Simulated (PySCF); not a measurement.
A structure optimised at PBE-D3(BJ)/def2-SVP, used in a PySCF frequency run:

```xyz
15

N      2.2768    -0.3793     0.9238
Si     1.1040     0.0397    -0.2796
O      0.0799    -1.2448    -0.7581
C     -1.3230    -1.0354    -0.8777
C     -1.8893    -0.1379     0.2451
Si    -0.7028     1.3545     0.4549
H      1.9709    -0.6865     1.8501
H      3.1268    -0.8742     0.6417
H      1.9087     0.4994    -1.4628
H     -1.8102    -2.0348    -0.8600
H     -1.5636    -0.5825    -1.8701
H     -1.8878    -0.6954     1.2069
H     -2.9385     0.1521     0.0314
H     -0.6667     1.8648     1.8703
H     -1.0600     2.4910    -0.4684
```
Charge 0, spin multiplicity 1.

**Question.** Write its SMILES and formula.

**Answer.** N[Si@H]1OCC[SiH2]1, C2H9NOSi2

**Question.** What are its rotational constants (standard atomic weights)?

**Answer.** 3.2205, 1.9748, 1.4220 GHz
